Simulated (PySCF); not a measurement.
Gas-phase reaction: GeBr2 + 5 GeH4 ⇌ 3 Ge2H6 + 2 HBr

Method: PySCF energies plus ideal-gas RRHO corrections (1 bar). † marks an energy on the PBE0/def2-TZVP geometry and frequencies. MP2 and CCSD(T) freeze the core. All species are closed-shell singlets. Br, Ge: all electrons, no relativistic terms. MP2 isn't extrapolated to the basis-set limit; its ΔH°(298 K) is 26.8 kJ in def2-SVP and 8.8 kJ in def2-TZVPP. CCSD(T) isn't extrapolated to the basis-set limit; its ΔH°(298 K) is 32.2 kJ in def2-SVP and 10.2 kJ in def2-TZVPP. The harmonic model lacks anharmonicity and excited electronic states, which grow with temperature; levels with a mode under 35 cm⁻¹ are left out. Internal rotation in Ge2H6 is treated as a harmonic vibration of one conformer, which makes the entropy rough. Soft modes under 120 cm⁻¹ make the harmonic entropy rough for GeBr2.

ΔH° and ΔS° at 298 K: BLYP/def2-TZVP† 85 kJ, -108 J/K; CCSD(T)/def2-SVP† 32 kJ, -108 J/K; HF/def2-TZVP† 75 kJ, -108 J/K; M06-2X/def2-TZVP† 55 kJ, -108 J/K; MP2/def2-SVP† 27 kJ, -108 J/K.

With the heat capacities included, give log10 K (1 bar) at 600, 800, 1400, 1600, 1800 K from BLYP/def2-TZVP†, CCSD(T)/def2-SVP†, HF/def2-TZVP†, M06-2X/def2-TZVP†, MP2/def2-SVP†.


```tsv
T (K)	BLYP/def2-TZVP†	CCSD(T)/def2-SVP†	HF/def2-TZVP†	M06-2X/def2-TZVP†	MP2/def2-SVP†
600	-12.7	-8.1	-11.8	-10.1	-7.6
800	-10.6	-7.1	-9.9	-8.6	-6.8
1400	-7.5	-5.6	-7.2	-6.4	-5.4
1600	-7.0	-5.3	-6.6	-6.0	-5.1
1800	-6.5	-5.0	-6.2	-5.7	-4.8
```
